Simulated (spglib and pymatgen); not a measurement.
Space group Fm-3m (No. 225); a = 11.714 Å, b = 11.714 Å, c = 11.714 Å, α = 90.00°, β = 90.00°, γ = 90.00°

```
atom  site  symmetry       x       y       z
----  ----  --------  ------  ------  ------
Cs      8c      -43m  0.2500  0.2500  0.2500
Rb      4b      m-3m  0.5000  0.5000  0.5000
Bi      4a      m-3m  0.0000  0.0000  0.0000
Cl     24e      4m.m  0.0000  0.0000  0.2323
```

Do the factor-group analysis of the Γ-point phonons.

Point group m-3m, 10 atoms in the primitive cell, 30 modes. Γ = A1g + Eg + T1g + 2T2g + 5T1u + T2u. Acoustic: T1u. IR active: 4T1u. Raman active: A1g + Eg + 2T2g. Silent: T1g + T2u. (Labels as in phonopy's character tables, standard setting.)

The structure is the DFT-relaxed one (GGA, GGA+U or r2SCAN) of Materials Project entry mp-1112129. Worked out with spglib and pymatgen to 0.01 Å.
